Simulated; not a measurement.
Si(F)2(Br)(Me) (CH3BrF2Si), SMILES C[Si](F)(F)Br.

Geometry: PBE0-D3(BJ)/def2-SVP.

Two levels are set side by side: PBE/def2-SVPD and CAM-B3LYP/def2-SVPD. Energy differences of separate SCF runs at the same geometry; the states with an electron removed or added have multiplicity 2 and 2. Differences are taken from unrounded values.

```
quantity                           CAM-B3LYP
---------------------------------  ---------
vertical ionisation energy (eV)        11.57
vertical singlet–triplet gap (eV)       7.44
```

Question: What does PBE give, and how far is it from CAM-B3LYP? (An estimate is asked for; the answer gives what the named calculation found.)

Answer: 
```csv
quantity,PBE,PBE minus CAM-B3LYP
vertical ionisation energy (eV),11.10,-0.47
vertical singlet–triplet gap (eV),6.97,-0.47
```
